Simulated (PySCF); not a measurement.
Gas-phase reaction: 2 SnH2 + Cl2 ⇌ 2 SnHCl + H2

Method: PySCF energies plus ideal-gas RRHO corrections (1 bar). † marks an energy on the PBE0/def2-TZVP geometry and frequencies. All species are closed-shell singlets. B3LYP is the form with VWN-RPA correlation. Sn: scalar-relativistic def2 core potential, no spin-orbit coupling. SnH2, SnHCl: computed as isolated molecules; such fragments, hydroxides, amides, oligomers or adducts are transient or little studied in the gas.

ωB97M-V/def2-TZVP† gives ΔH°(298 K) = -427 kJ.

### Question
What do r2SCAN/def2-TZVP†, PBE0/def2-QZVP†, B3LYP/def2-TZVP† give?

### Answer
r2SCAN/def2-TZVP†: -447 kJ; PBE0/def2-QZVP†: -428 kJ; B3LYP/def2-TZVP†: -429 kJ. For scale, ΔH°(298 K) is -427 kJ at this level, -430 kJ at ωB97X-V/def2-TZVP†, and runs from -456 to -359 kJ over the 18 levels computed.
